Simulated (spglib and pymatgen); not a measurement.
## CeGaPt in Pnma

Space group Pnma (No. 62); a = 7.142 Å, b = 4.497 Å, c = 7.751 Å, α = β = γ = 90.00°

```tsv
atom	site	symmetry	x	y	z
Ce	4c	.m.	0.4806	0.2500	0.2997
Ga	4c	.m.	0.1698	0.7500	0.4226
Pt	4c	.m.	0.2189	0.2500	0.5953
```

Problem. Decompose the zone-centre vibrations into irreducible representations and say which are IR or Raman active.

Solution. Point group mmm, 12 atoms in the primitive cell, 36 modes. Γ = 6Ag + 3B1g + 6B2g + 3B3g + 3Au + 6B1u + 3B2u + 6B3u. Acoustic: B1u + B2u + B3u. IR active: 5B1u + 2B2u + 5B3u. Raman active: 6Ag + 3B1g + 6B2g + 3B3g. Silent: 3Au. (Labels as in phonopy's character tables, standard setting.)

Coordinates from mp-1103487 of the Materials Project (computed, not measured). By spglib and pymatgen, symprec 0.01 Å.
